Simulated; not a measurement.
# Stack of 1T-GeClBr under 2H-CrSSe, upper layer turned by 180° in a perpendicular field

Wanted: the out-of-plane response of the stack of 1T-GeClBr under 2H-CrSSe, upper layer turned by 180°. A positive field points along +c.

Program: an electronic-structure code. Level of theory: plane-wave DFT, PBEsol-D3(BJ), built-in PAW. Results are calculated unless marked as measured.

### 1. The structure

The cell holds 6 atoms: 1 Br, 1 Ge, 1 Cl, 1 Se, 1 Cr and 1 S. Its edges and angles: a = 3.144 Å, b = 3.144 Å, c = 48.833 Å, α = 90.0°, β = 90.0°, γ = 120.0°. Regions: layer 1: 1T-GeClBr, 3 atoms (1 Br, 1 Ge and 1 Cl); layer 2: 2H-CrSSe, 3 atoms (1 Se, 1 Cr and 1 S). Vacuum lies along c.

### 2. Relaxation

The starting cell is a guess, so the in-plane lattice and the atoms are relaxed first, with the slab cut off from its images along the normal.

File input.yaml:

```yaml
crystal:
  lattice:
    - [3.14432, 0.0, 0.0]
    - [-1.57216, 2.7230609976, 0.0]
    - [0.0, 0.0, 48.8329552458]
  atoms:
    - { symbol: Br, position: [0.6666666667, 0.3333333333, 0.4085355863] }
    - { symbol: Ge, position: [0.0, 0.0, 0.4391389852] }
    - { symbol: Cl, position: [0.3333333333, 0.6666666667, 0.4635085831] }
    - { symbol: Se, position: [0.0, 0.0, 0.5269903033] }
    - { symbol: Cr, position: [0.3333333333, 0.6666666667, 0.5615649397] }
    - { symbol: S, position: [0.0, 0.0, 0.5914644137] }
  periodic: [true, true, false]
kpoints:
  mp_grid: { grid: [12, 12, 1] }
hamiltonian:
  xc: pbesol
  dispersion: d3bj
scf:
  occupations: { method: fermi_dirac, width: 0.05 }
  convergence: { dr2_threshold: 1.0e-09 }
relax:
  f_tol: 0.004
  max_steps: 90
  cell: {}
output:
  write_potential: true
  write_density: true
  volumetric_format: npy
```

The run is started by

```console
dft run input.yaml --threads 4 --pin off --max-ram 6144MiB --backend cpu --events-out ev --progress --plain --runs-dir out
```

Numbers of over 12 decimals in the logs are rounded to 6 here.

The program printed:

```text
Warning: relax.cell: scf.convergence.dr2_threshold = 1e-9 eV is looser than the 1.67384189598e-10 eV advised for a relaxation that steers and ends on the stress (1e-10 eV for each atom of the cell: 6, times the square of relax.cell.stress_2d_tol = 0.05 N/m over 18.9 Å (the atoms' height at the walk's start and 5 Å past either face), 2.641e-2 GPa, over a crystal's default 0.05). What an SCF threshold leaves in a stress goes as its square root, and in the free energy as the threshold itself, and one threshold admits the most on a small cell: [figures from the program's tests cut] Set scf.convergence.dr2_threshold to 1.67384189598e-10 eV or tighter. [rest of the remark cut]
Engine: dft, aarch64-unknown-linux-gnu
Pseudopotentials: kind: paw
Pseudopotential: Br, paw, valence charge 7, recommended cutoff 420 eV (normal), Br.paw
Pseudopotential: Ge, paw, valence charge 14, recommended cutoff 420 eV (normal), Ge.paw
Pseudopotential: Cl, paw, valence charge 7, recommended cutoff 420 eV (normal), Cl.paw
Pseudopotential: Se, paw, valence charge 16, recommended cutoff 420 eV (normal), Se.paw
Pseudopotential: Cr, paw, valence charge 14, recommended cutoff 420 eV (normal), Cr.paw
Pseudopotential: S, paw, valence charge 6, recommended cutoff 420 eV (normal), S.paw
Functional definition: PBEsol
  exchange = pbesol_x
  correlation = pbesol_c
Crystal: 6 atoms, lattice volume = 418.116 Å³
Basis set: ecut = 420 eV, 8083 PW (Γ), exchange–correlation on 48×48×720 points (8 copies of the dense FFT grid, shifted against one another)
Bands: 39, of which v1, the nominal top of the filled ones, is band 32 counted from 1 (31 counted from 0)
Symmetry: 6 space group operations
Space group: P3m1 (ITA 156), of the structure as read, at distance tolerance 7.5e-5 Å
k-points: 19 of 144 (time reversal used)
Non-local potential: Br, projectors of the file, l = 0: 2, l = 1: 2, l = 2: 2
Non-local potential: Ge, projectors of the file, l = 0: 2, l = 1: 2, l = 2: 3, l = 3: 1
Non-local potential: Cl, projectors of the file, l = 0: 2, l = 1: 2, l = 2: 2
Non-local potential: Se, projectors of the file, l = 0: 2, l = 1: 2, l = 2: 3, l = 3: 1
Non-local potential: Cr, projectors of the file, l = 0: 3, l = 1: 2, l = 2: 3, l = 3: 1
Non-local potential: S, projectors of the file, l = 0: 2, l = 1: 2, l = 2: 2
PAW form: soft (Blöchl's): semilocal exchange-correlation on the pseudo side does not see the compensation charge
PAW frozen core: Br, regenerated for the run's functional, and the local potential with it (the file was generated under x = pbe(κ = 0.804, μ = 0.219515), c = pbe(β = 0.066725))
PAW frozen core: Ge, regenerated for the run's functional, and the local potential with it (the file was generated under x = pbe(κ = 0.804, μ = 0.219515), c = pbe(β = 0.066725))
PAW frozen core: Cl, regenerated for the run's functional, and the local potential with it (the file was generated under x = pbe(κ = 0.804, μ = 0.219515), c = pbe(β = 0.066725))
PAW frozen core: Se, regenerated for the run's functional, and the local potential with it (the file was generated under x = pbe(κ = 0.804, μ = 0.219515), c = pbe(β = 0.066725))
PAW frozen core: Cr, regenerated for the run's functional, and the local potential with it (the file was generated under x = pbe(κ = 0.804, μ = 0.219515), c = pbe(β = 0.066725))
PAW frozen core: S, regenerated for the run's functional, and the local potential with it (the file was generated under x = pbe(κ = 0.804, μ = 0.219515), c = pbe(β = 0.066725))
PAW one-centre angular grid: Br, 110 points (default); XC on 64 Gauss nodes
PAW one-centre angular grid: Ge, 590 points (default); XC on 64 Gauss nodes
PAW one-centre angular grid: Cl, 110 points (default); XC on 64 Gauss nodes
PAW one-centre angular grid: Se, 590 points (default); XC on 64 Gauss nodes
PAW one-centre angular grid: Cr, 590 points (default); XC on 64 Gauss nodes
PAW one-centre angular grid: S, 110 points (default); XC on 64 Gauss nodes
Initial density: superposition of atomic densities (neutral atoms: chi_scale 0, normalization atom), corrected by the library's trained network
Initial wavefunctions: pseudopotential atomic-orbital guess
Functional: x = pbesol(κ = 0.804, μ = 0.123457), c = pbesol(β = 0.046)
SCF iter   1: F=—  HF=-17709.287085 eV  |F-HF|=—  |Δ(HF+E_count)|=         —  Δρ=3.64e-3  dr2=4.70e-1  ethr=1.77e-3  ⟨swp⟩=18.5  Hψ=5565  notcnv=0
preconditioner: auto → LDOS  [metal: Δε(μ)=0.055 eV  Ē_g=9.463 eV  σ=0.050 eV  W_gap=0.27  n_scr=30 (ndim 8)  ℏωp=10.9 eV  f_vac=0.741  D(μ)=2.79/eV (n_scr^D=16)  β→1.0]
SCF iter   2: F=—  HF=-17709.280913 eV  |F-HF|=—  |Δ(HF+E_count)|=   6.17e-3  Δρ=3.97e-3  dr2=8.12e-2  ethr=7.34e-4  ⟨swp⟩=3.6  Hψ=1615  notcnv=0  defer=4
SCF iter   3: F=—  HF=-17709.293450 eV  |F-HF|=—  |Δ(HF+E_count)|=   1.25e-2  Δρ=6.45e-3  dr2=2.26e-1  ethr=1.27e-4  ⟨swp⟩=3.3  Hψ=1712  notcnv=0  defer=4  recentre
SCF iter   4: F=—  HF=-17709.274424 eV  |F-HF|=—  |Δ(HF+E_count)|=   1.90e-2  Δρ=1.17e-3  dr2=1.83e-2  ethr=1.27e-4  ⟨swp⟩=2.9  Hψ=1385  notcnv=0  defer=4
SCF iter   5: F=—  HF=-17709.273094 eV  |F-HF|=—  |Δ(HF+E_count)|=   1.33e-3  Δρ=3.05e-4  dr2=1.55e-3  ethr=2.86e-5  ⟨swp⟩=2.8  Hψ=1211  notcnv=0  defer=5
SCF iter   6: F=—  HF=-17709.273091 eV  |F-HF|=—  |Δ(HF+E_count)|=   3.06e-6  Δρ=1.48e-4  dr2=8.67e-5  ethr=2.43e-6  ⟨swp⟩=2.9  Hψ=1228  notcnv=0  defer=5
SCF iter   7: F=—  HF=-17709.273169 eV  |F-HF|=—  |Δ(HF+E_count)|=   7.80e-5  Δρ=4.37e-5  dr2=2.09e-5  ethr=1.35e-7  ⟨swp⟩=3.3  Hψ=1476  notcnv=0  defer=5
SCF iter   8: F=—  HF=-17709.273164 eV  |F-HF|=—  |Δ(HF+E_count)|=   4.13e-6  Δρ=1.03e-5  dr2=5.24e-7  ethr=3.27e-8  ⟨swp⟩=3.0  Hψ=1223  notcnv=0  defer=5
SCF iter   9: F=—  HF=-17709.273081 eV  |F-HF|=—  |Δ(HF+E_count)|=   8.35e-5  Δρ=4.49e-6  dr2=7.52e-8  ethr=8.18e-10  ⟨swp⟩=3.3  Hψ=1685  notcnv=0  defer=5
SCF iter  10: F=—  HF=-17709.273081 eV  |F-HF|=—  |Δ(HF+E_count)|=   3.31e-7  Δρ=1.18e-6  dr2=1.02e-8  ethr=1.18e-10  ⟨swp⟩=3.1  Hψ=1509  notcnv=0  defer=5
SCF iter  11: F=—  HF=-17709.273081 eV  |F-HF|=—  |Δ(HF+E_count)|=   1.87e-7  Δρ=7.53e-7  dr2=4.89e-9  ethr=1.59e-11  ⟨swp⟩=3.4  Hψ=1588  notcnv=0  defer=5
SCF iter  12: F=-17709.273081 eV  HF=-17709.273081 eV  |F-HF|=1.01e-8  |Δ(HF+E_count)|=   5.71e-8  Δρ=1.44e-7  dr2=1.61e-10  ethr=1.56e-12  ⟨swp⟩=9.8  Hψ=5974  notcnv=0
SCF 1 converged in 12 iterations: F = -17709.273081 eV  dr2 = 1.61e-10
  greatest PAW one-centre occupation: 1.000 electrons in one spin orbital (limit 2), on the Cr atom at site 4 (counted from 0), in its partial waves of l = 0
[...]
relax step   7: F+E_penalty+E_count = -17713.00228001 eV  Δ(F+E_penalty+E_count) = -1.168e-3 eV  max|allowed force component| = 1.274e-2 eV/Å  Δτ_max = 0.0358 Å  P = -0.066 N/m  Ω = 457.740 Å³  energy of the carried Pulay correction = -1.810e-3 eV  fix = [c, alpha, beta]  reactions: c -0.000 N/m  (14 SCF iters, accepted)
relax step   8: F+E_penalty+E_count = -17713.00232828 eV  Δ(F+E_penalty+E_count) = -4.827e-5 eV  max|allowed force component| = 5.446e-3 eV/Å  Δτ_max = 0.0039 Å  P = +0.011 N/m  Ω = 457.436 Å³  energy of the carried Pulay correction = -1.797e-3 eV  fix = [c, alpha, beta]  reactions: c +0.000 N/m  (10 SCF iters, accepted)
relax step   9: F+E_penalty+E_count = -17713.00232790 eV  Δ(F+E_penalty+E_count) = +3.774e-7 eV  max|allowed force component| = 6.117e-4 eV/Å  Δτ_max = 0.0006 Å  P = +0.000 N/m  Ω = 457.478 Å³  energy of the carried Pulay correction = -1.799e-3 eV  fix = [c, alpha, beta]  reactions: c +0.000 N/m  (8 SCF iters, accepted)
relax step  10: F+E_penalty+E_count = -17713.00497631 eV  Δ(F+E_penalty+E_count) = -2.648e-3 eV  max|allowed force component| = 6.096e-4 eV/Å  Δτ_max = 0.0000 Å  P = +0.066 N/m  Ω = 457.478 Å³  fix = [c, alpha, beta]  reactions: c +0.000 N/m  stress off target by 6.63e-2 N/m on what of the cell is left free  SCF on the basis re-selected at this cell (its energy is not comparable with the rows above)  (10 SCF iters)
relax step  11: F+E_penalty+E_count = -17713.00497981 eV  Δ(F+E_penalty+E_count) = -3.499e-6 eV  max|allowed force component| = 1.062e-3 eV/Å  Δτ_max = 0.0014 Å  P = +0.004 N/m  Ω = 457.845 Å³  energy of the carried Pulay correction = -1.285e-5 eV  fix = [c, alpha, beta]  reactions: c +0.000 N/m  (9 SCF iters, accepted)
iter 1 solved again at ethr=1.27e-6 eV; its pass at ethr=3.10e-3 eV (dr2=8.12e-4 eV) is discarded
SCF iter   1: F=—  HF=-17713.003924 eV  |F-HF|=—  |Δ(HF+E_count)|=         —  Δρ=3.98e-5  dr2=1.71e-7  ethr=1.27e-6  ⟨swp⟩=4.7  Hψ=7462  notcnv=0
eigensolver tolerance schedule: the retry pair's looser diagonalisation over-reported the residual by 4757.83 of it (diagonalisation noise at an unbounded share of the residual, at the tolerance the schedule requests for it); recorded, not acted on — ethr = c·dr2/N_el stays at c = 1.0e-1
preconditioner: auto → LDOS  [metal: Δε(μ)=0.084 eV  Ē_g=8.199 eV  σ=0.050 eV  W_gap=0.39  n_scr=30 (ndim 8)  ℏωp=10.4 eV  f_vac=0.730  D(μ)=0.47/eV (n_scr^D=6)  β→1.0]
SCF iter   2: F=—  HF=-17713.004990 eV  |F-HF|=—  |Δ(HF+E_count)|=   1.07e-3  Δρ=4.70e-6  dr2=2.60e-7  ethr=2.66e-10  ⟨swp⟩=6.0  Hψ=2881  notcnv=0
SCF iter   3: F=—  HF=-17713.004991 eV  |F-HF|=—  |Δ(HF+E_count)|=   9.95e-8  Δρ=5.39e-6  dr2=1.27e-6  ethr=2.66e-10  ⟨swp⟩=3.1  Hψ=1340  notcnv=0  recentre
SCF iter   4: F=—  HF=-17713.004969 eV  |F-HF|=—  |Δ(HF+E_count)|=   2.20e-5  Δρ=3.77e-6  dr2=5.64e-7  ethr=2.66e-10  ⟨swp⟩=3.0  Hψ=1275  notcnv=0
SCF iter   5: F=—  HF=-17713.004979 eV  |F-HF|=—  |Δ(HF+E_count)|=   1.05e-5  Δρ=1.59e-6  dr2=1.38e-8  ethr=2.66e-10  ⟨swp⟩=2.3  Hψ=910  notcnv=0
SCF iter   6: F=—  HF=-17713.004989 eV  |F-HF|=—  |Δ(HF+E_count)|=   9.68e-6  Δρ=6.76e-7  dr2=1.82e-9  ethr=2.16e-11  ⟨swp⟩=2.7  Hψ=1240  notcnv=0
SCF iter   7: F=—  HF=-17713.004990 eV  |F-HF|=—  |Δ(HF+E_count)|=   1.42e-6  Δρ=4.92e-7  dr2=2.62e-9  ethr=1.56e-12  ⟨swp⟩=14.6  Hψ=5921  notcnv=0
SCF iter   8: F=-17713.004990 eV  HF=-17713.004990 eV  |F-HF|=6.66e-8  |Δ(HF+E_count)|=   1.49e-7  Δρ=1.63e-7  dr2=1.60e-10  ethr=1.56e-12  ⟨swp⟩=8.2  Hψ=4482  notcnv=0
SCF 12 converged in 8 iterations: F = -17713.004990 eV  dr2 = 1.60e-10
relax step  12: F+E_penalty+E_count = -17713.00499044 eV  Δ(F+E_penalty+E_count) = -1.063e-5 eV  max|allowed force component| = 1.069e-3 eV/Å  Δτ_max = 0.0000 Å  P = +0.004 N/m  Ω = 457.845 Å³  fix = [c, alpha, beta]  reactions: c +0.000 N/m  stress off target by 3.82e-3 N/m on what of the cell is left free  SCF on the basis re-selected at this cell (its energy is not comparable with the rows above)  (8 SCF iters)
basis re-selected at this cell: Δ(F+E_penalty+E_count) = -1.063e-5 eV, ΔP = -0.000 N/m vs the last step (what re-selecting the basis moved, of the pressure what is left beyond the Pulay correction that the steps carried, after the strain that the cell walked since its last selection, with what the two solves' SCF thresholds leave and, on support functions, any second-order correction that the steps lacked; it is no m [...]
WARN: The input density's exchange-correlation potential varies sharply where the density is thin. Do not read a vacuum level from v_tot or v_xc, or from such a field of the output density. On a cell that repeats whose density bears no net charge and no dipole along the vacuum's axis use v_es (v_loc + v_h of the components); under efield.dipole_correction with no amplitude use v_es + v_field, which holds any external [...]
SCF converged after 8 iterations
Free energy (F): -17713.004990 eV
Harris-Foulkes:  -17713.004990 eV  (|F-HF|=6.66e-8)
Internal energy: -17713.000661 eV  (E = F + TS)
E sigma→0 (E₀):  -17713.002826 eV
Entropy (-TS):   -0.004329 eV (-0.722 meV/atom)
Fermi energy:    -5.139917 eV
--- Per-component energies (eV) ---
  E_band       = -1692.595596
  E_kinetic    = 974.061695
  E_local      = -346807.577608  (includes V_loc(G=0)·N_el)
  E_nonlocal   = 30.545856
  E_hartree    = 172549.008198
  E_xc         = -781.281322
  E_vxc        = -653.659571  (∫ρ·V_xc dr)
  E_paw        = -8435.194111  (= ΣΔE_a)
  E_vpaw       = -333.982702  (= ΣTr[D̂ρ^β])
  E_aug_tail   = 0.000294  (compensation charges beyond the density's cutoff)
  E_ewald      = 164756.485915
  E_disp       = -1.368617  (pairwise vdW)
  E_core_change = 2.319038  (= ΣΔE_core)
  E_smearing   = -0.004329  (= −TS)
  E_closure    = 0.000000  (closes the sum)
  Σ components = -17713.004990   (vs F -17713.004990, Δ=0.00e0)
--- Forces (eV/Å), atoms counted from 1 ---
  atom   1  Br     0.00000000     0.00000000    -0.00106873
  atom   2  Ge     0.00000000     0.00000000     0.00042863
  atom   3  Cl     0.00000000     0.00000000     0.00080325
  atom   4  Se     0.00000000     0.00000000    -0.00034345
  atom   5  Cr     0.00000000     0.00000000     0.00071330
  atom   6  S      0.00000000     0.00000000    -0.00053335
  max |Σ_I F_I| component: 3.60e-7 eV/Å
--- 2D stress c σ (N/m, compression-positive) ---
        0.003818       0.000000      -0.000000
        0.000000       0.003818      -0.000000
       -0.000000      -0.000000       0.000000
  P = ½ c Tr σ = 0.0038 N/m
--- Band table (eV; the first three rows and the last of 19) ---
  k-point 0: bands = [... 28 lower, -6.4708, -6.4708, -5.9947, -5.1791, -3.1900, -3.1900, -2.9104, -2.9104, ... 3 higher]
  k-point 1: bands = [... 28 lower, -6.6356, -6.5828, -5.8749, -5.2454, -3.4265, -3.2565, -3.1751, -3.0080, ... 3 higher]
  k-point 2: bands = [... 28 lower, -6.8620, -6.5059, -5.9758, -5.4669, -3.8582, -3.6576, -3.4973, -2.9003, ... 3 higher]
  k-point 18: bands = [... 28 lower, -8.4972, -7.5904, -6.7500, -5.7455, -5.0956, -4.1246, -4.0131, -3.9143, ... 3 higher]
  the weakly bound empty levels are not read free of the cell's end (no_gap_told)
--- Relaxed structure (10 steps of the walk, 10 accepted, 2 SCFs on fresh bases) ---
  F+E_penalty+E_count = -17713.00499044 eV   max|allowed force component| = 1.069e-3 eV/Å   (the final SCF, on the basis selected at the relaxed cell)
  cell:  # Å, volume = 457.8454 Å³
    - [3.290316, 0, 0]
    - [-1.645158, 2.849497, 0]
    - [0, 0, 48.8329552458]
  atoms:
    - { symbol: Br, position: [0.666667, 0.333333, 0.396195] }
    - { symbol: Ge, position: [-1.632755286018569e-17, -1.8503717079240043e-17, 0.435666] }
    - { symbol: Cl, position: [0.333333, 0.666667, 0.471826] }
    - { symbol: Se, position: [-6.334121637039889e-18, -1.8503717079240065e-17, 0.532211] }
    - { symbol: Cr, position: [0.333333, 0.666667, 0.563703] }
    - { symbol: S, position: [-1.217983368753033e-17, -1.850371707924007e-17, 0.591600] }
```

Run time: 1.9 min. Hardware: 4 threads of Arm Neoverse V2, shared host; peak memory 1 GiB.

This run has no spin polarisation, although Cr can carry a moment.

The steps of the relaxation:

| step | energy less that of the first step (eV) | largest force component (eV/Å) | volume (Å³) |
| --- | --- | --- | --- |
| 1 | 0.0000 | 6.5959 | 418.12 |
| 2 | -2.4030 | 4.1803 | 431.66 |
| 3 | -3.4522 | 1.5034 | 438.81 |
| 4 | -3.7063 | 0.2983 | 447.66 |
| 5 | -3.7281 | 0.0763 | 455.22 |
| 6 | -3.7280 | 0.0730 | 457.59 |
| 7 | -3.7292 | 0.0127 | 457.74 |
| 8 | -3.7292 | 0.0054 | 457.44 |
| 9 | -3.7292 | 0.0006 | 457.48 |
| 10* | -3.7319 | 0.0006 | 457.48 |
| 11 | -3.7319 | 0.0011 | 457.85 |
| 12* | -3.7319 | 0.0011 | 457.85 |

Relaxation steps marked * repeat the geometry before them on a plane-wave basis chosen anew for their cell, so energy and pressure can jump there.

Forces are held to the 6 operations that the run works with; a distortion that breaks them can't arise in this run.

| cell as run | before | after | change |
| --- | --- | --- | --- |
| a (Å) | 3.144 | 3.290 | +4.6 % |
| b (Å) | 3.144 | 3.290 | +4.6 % |

The atoms that moved most (Å, along periodic axes as changes of fractional coordinates times the final cell, across vacuum about the mean position):

| atom | dx | dy | dz | length |
| --- | --- | --- | --- | --- |
| Br1 | 0.000 | 0.000 | -0.603 | 0.603 |
| Cl3 | 0.000 | 0.000 | 0.406 | 0.406 |
| Se4 | 0.000 | 0.000 | 0.255 | 0.255 |
| Ge2 | 0.000 | 0.000 | -0.170 | 0.170 |
| Cr5 | 0.000 | 0.000 | 0.104 | 0.104 |
| S6 | 0.000 | 0.000 | 0.007 | 0.007 |

Final coordinates:

```cif
data_structure
_symmetry_space_group_name_H-M 'P 1'
_symmetry_Int_Tables_number 1
_cell_length_a 3.2903
_cell_length_b 3.2903
_cell_length_c 48.8330
_cell_angle_alpha 90.000
_cell_angle_beta 90.000
_cell_angle_gamma 120.000
_cell_volume 457.85
loop_
_atom_site_label
_atom_site_type_symbol
_atom_site_fract_x
_atom_site_fract_y
_atom_site_fract_z
_atom_site_occupancy
Br1 Br 0.66667 0.33333 0.39620 1
Ge2 Ge 0.00000 0.00000 0.43567 1
Cl3 Cl 0.33333 0.66667 0.47183 1
Se4 Se 0.00000 0.00000 0.53221 1
Cr5 Cr 0.33333 0.66667 0.56370 1
S6 S 0.00000 0.00000 0.59160 1
```

Numbers from this step:

| Item | Value |
| --- | --- |
| energy at zero smearing | -17713.0028 eV |

The lattice constant a goes from 3.144 to 3.290 Å.

(Continued in part 2 of 3.)

[Logs are printed without paths, hosts, clocks, repeated set-up lines and the standing remarks that a program may print on its own settings, such as how far it seeks lower states.]

[Hosts, paths, dates, database ids (printed as entryN), source tags and the programs' standing remarks are cut or masked in the printed files.]

[Maps of the electrostatic potential energy from the program leave out the sawtooth potential of an applied field or a dipole correction, so their vacuum need not be flat; planar profiles and work functions include it.]
